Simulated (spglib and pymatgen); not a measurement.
## Pr(CuO₂)₂ in I4₁/a

Space group I4₁/a, origin choice 1 (No. 88); a = 5.8212 Å, b = 5.8212 Å, c = 9.7085 Å, α = 90.00°, β = 90.00°, γ = 90.00°

```tsv
atom	site	symmetry	x	y	z
Pr	4b	-4..	0.0000	0.0000	0.5000
Cu	8c	-1	0.0000	0.2500	0.1250
O	16f	1	0.2783	0.1421	0.0498
```

In the conventional cell, repeated periodically, the Cu atom at (0.0000, 0.2500, 0.1250) of the first cell is removed; no atom relaxes.

**Question.** Give the symmetry of the changed crystal and its independent sites.

**Answer.** Triclinic, point group -1 (order 2, from 8), Pearson symbol aP27. Geometry alone; nothing is said of energy. Sites in one of the equivalent settings:

Space group P-1 (No. 2); a = 5.821 Å, b = 5.821 Å, c = 9.708 Å, α = 90.00°, β = 90.00°, γ = 90.00°

```
atom  site  symmetry       x       y       z
----  ----  --------  ------  ------  ------
Pr      2i         1  0.5000  0.7500  0.1250
Cu      2i         1  0.7500  0.2500  0.2500
Cu      1c        -1  0.0000  0.5000  0.0000
Cu      2i         1  0.2500  0.2500  0.2500
O       2i         1  0.2783  0.3921  0.0752
O       2i         1  0.3579  0.5283  0.3252
O       2i         1  0.7217  0.1079  0.0752
O       2i         1  0.3579  0.0283  0.6748
O       2i         1  0.1421  0.9717  0.1748
O       2i         1  0.1421  0.4717  0.8252
Pr      2i         1  0.0000  0.2500  0.6250
Cu      1h        -1  0.5000  0.5000  0.5000
Cu      1f        -1  0.5000  0.0000  0.5000
O       2i         1  0.2217  0.1079  0.4248
O       2i         1  0.2217  0.6079  0.5752
```

The structure is the DFT-relaxed one (GGA, GGA+U or r2SCAN) of Materials Project entry mp-1101476. By spglib and pymatgen, symprec 0.01 Å.
